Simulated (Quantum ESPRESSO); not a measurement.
# Quadrupole interaction in CsLiCl2 (changed cell)

```
CELL_PARAMETERS angstrom
      4.90104     0.00000     0.00000
      0.00000     4.90104     0.00000
      0.00000     0.00000     9.45465
ATOMIC_POSITIONS crystal
  Cs 0.00000 0.50000 0.30266
  Cs 0.50000 0.00000 0.69734
  Li 0.50000 0.00000 0.08483
  Li 0.00000 0.50000 0.91517
  Cl 0.00000 0.50000 0.67140
  Cl 0.50000 0.00000 0.32860
  Cl 0.00000 0.00000 0.00000
  Cl 0.50000 0.50000 0.00000
```
The cell was made here from a computed Materials Project entry: Li3 and its equivalents moved by 0.04 Å along (0.00, 0.00, 1.00), space group kept. The parent is CsLiCl2 in P4/nmm; whether this form has been observed was not checked. Stability against distortions was not tested.

Convention: |Vzz| is the largest principal value, η_Q = (Vxx − Vyy)/Vzz, |C_Q| = |eQVzz/h|. Cores are frozen. Against all-electron runs on small test molecules, this scheme's |Vzz| missed by −3 to −9 % on Cl. Cs had no test against all-electron runs. Spin–orbit coupling is left out, a limit on Cs. Static lattice: thermal averaging is not included.

Quadrupole moments taken as inputs (sizes, barn, from the tables of PySCF and pymatgen): ¹³³Cs 0.00343, ⁷Li 0.0401, ³⁵Cl 0.0817.

Task: What do the calculations give at each independent site (field gradients by the PAW reconstruction of the field gradient on a scalar-relativistic PBE ground state (a modified build of Quantum ESPRESSO, JTH datasets), 25 Ha, k-mesh 5×5×3 through Γ)?

Result: 
```csv
site,site symmetry,Vzz (a.u.),η_Q,∣C_Q∣ (MHz)
"Cs (atoms 1, 2)",4mm,0.357,0.00,0.29 (¹³³Cs)
"Li (atoms 3, 4)",4mm,under 0.02,–,under 0.19 (⁷Li)
"Cl1 (atoms 5, 6)",4mm,0.196,0.00,3.76 (³⁵Cl)
"Cl2 (atoms 7, 8)",-4m2,-0.111,0.00,2.14 (³⁵Cl)
```
